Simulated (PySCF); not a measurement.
Gas-phase reaction: 2 BF(OH)₂ + F + FO → B₂O + 4 HOF

Method: PySCF energies (xtb for GFN2) plus ideal-gas RRHO corrections (1 bar). † marks an energy on the PBE0/def2-TZVP geometry and frequencies; other levels use their own. MP2 and CCSD(T) freeze the core. 6-31G* has spherical d functions here. Open shells (unrestricted): F (multiplicity 2), FO (multiplicity 2); the rest are closed-shell singlets. GFN2 has no spin-polarisation term. Spin-orbit splitting is ignored; it lowers the true energy and changes the entropy of F, FO. B3LYP is the form with VWN-RPA correlation. BF(OH)₂: computed as isolated molecules; such fragments, hydroxides, amides, oligomers or adducts are transient or little studied in the gas. MP2 isn't extrapolated to the basis-set limit. CCSD(T) isn't extrapolated to the basis-set limit. Strong static correlation: B₂O.

| level | ΔH°(298 K), kJ |
|---|---|
| B3LYP/6-31G* | 1735 |
| B3LYP/def2-TZVP† | ___ |
| BLYP/def2-TZVP† | 1638 |
| CCSD(T)/def2-TZVPP† | 1734 |
| GFN2-xTB | 1366 |
| MP2/def2-SVP† | 1866 |
| MP2/def2-TZVPP† | ___ |
| PBE/def2-SVP | 1726 |
| PBE/def2-TZVP† | ___ |
| PBE0/def2-TZVP | ___ |
| ωB97X-V/def2-TZVP† | 1741 |

Problem. Fill in the missing entries.

Solution. 
- B3LYP/def2-TZVP†, ΔH°(298 K), kJ: 1733
- MP2/def2-TZVPP†, ΔH°(298 K), kJ: 1801
- PBE/def2-TZVP†, ΔH°(298 K), kJ: 1673
- PBE0/def2-TZVP, ΔH°(298 K), kJ: 1780
